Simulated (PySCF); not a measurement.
Gas-phase reaction: 2 HSiNH2 + SiH4 ⇌ trisilylamine + NH

Energies from PySCF, thermal terms from the rigid-rotor harmonic-oscillator model, ideal gas at 1 bar. † marks an energy on the PBE0/def2-TZVP geometry and frequencies; other levels use their own. 6-31G* has spherical d functions here. Open shells (unrestricted): NH (multiplicity 3); the rest are closed-shell singlets. B3LYP is the form with VWN-RPA correlation. HSiNH2: computed as isolated molecules; such fragments, hydroxides, amides, oligomers or adducts are transient or little studied in the gas. The harmonic model lacks anharmonicity and excited electronic states, which grow with temperature; levels with a mode under 35 cm⁻¹ are left out. Internal rotation in HSiNH2, trisilylamine is treated as a harmonic vibration of one conformer, which makes the entropy rough.

ΔH° and ΔS° at 298 K: B3LYP/6-31G* 52 kJ, -146 J/K; PBE/def2-SVP 89 kJ, -139 J/K; PBE0/def2-SVP† 39 kJ, -148 J/K; LDA/def2-TZVP† 100 kJ, -148 J/K.

Task: With the heat capacities included, give log10 K (1 bar) at 1200, 1600, 1800, 2000, 2500 K from B3LYP/6-31G*, PBE/def2-SVP, PBE0/def2-SVP†, LDA/def2-TZVP†.

Result: 
| T (K) | B3LYP/6-31G* | PBE/def2-SVP | PBE0/def2-SVP† | LDA/def2-TZVP† |
|---|---|---|---|---|
| 1200 | -9.1 | -10.3 | -8.7 | -11.3 |
| 1600 | -8.3 | -9.0 | -7.9 | -9.9 |
| 1800 | -7.9 | -8.6 | -7.6 | -9.4 |
| 2000 | -7.6 | -8.2 | -7.4 | -9.0 |
| 2500 | -7.1 | -7.5 | -6.9 | -8.2 |
